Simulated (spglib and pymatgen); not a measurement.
Space group Cc (No. 9); a = 14.6306 Å, b = 12.8433 Å, c = 9.6630 Å, α = 90.00°, β = 99.54°, γ = 90.00°

```tsv
atom	site	symmetry	x	y	z
K	4a	1	0.4914	0.5832	0.4236
K	4a	1	0.1147	0.4249	0.3329
K	4a	1	0.3679	0.0669	0.1677
Ta	4a	1	0.0695	0.7293	0.4456
Ta	4a	1	0.2570	0.2105	0.7614
As	4a	1	0.3341	0.3493	0.4989
S	4a	1	0.0733	0.7053	0.1925
S	4a	1	0.2736	0.5994	0.1938
S	4a	1	0.2344	0.6649	0.4717
S	4a	1	0.2013	0.2524	0.1425
S	4a	1	0.1725	0.0460	0.7046
S	4a	1	0.2686	0.1907	0.5087
S	4a	1	0.4680	0.3028	0.2401
S	4a	1	0.0017	0.5811	0.4985
S	4a	1	0.4035	0.1692	0.8496
S	4a	1	0.1774	0.0963	0.9094
S	4a	1	0.4883	0.6531	0.0931
```

Primitive lattice vectors (Å):
```
 7.3153  -6.4217   0.0000
 7.3153   6.4217   0.0000
-1.6017   0.0000   9.5293
```

Problem. Give the reciprocal lattice vectors (with 2π) and the volume of the Brillouin zone.

Solution. rows in 1/Å:
```
 0.4295  -0.4892   0.0722
 0.4295   0.4892   0.0722
 0.0000   0.0000   0.6594
```

Zone volume 0.2771 Å⁻³.

Problem. Reduce the Γ-centred 4×4×4 Monkhorst–Pack mesh by symmetry and time reversal: how many points are left?

Solution. 24 of 64.

Structure: Materials Project mp-1211748, relaxed with DFT. By spglib and pymatgen, symprec 0.01 Å.
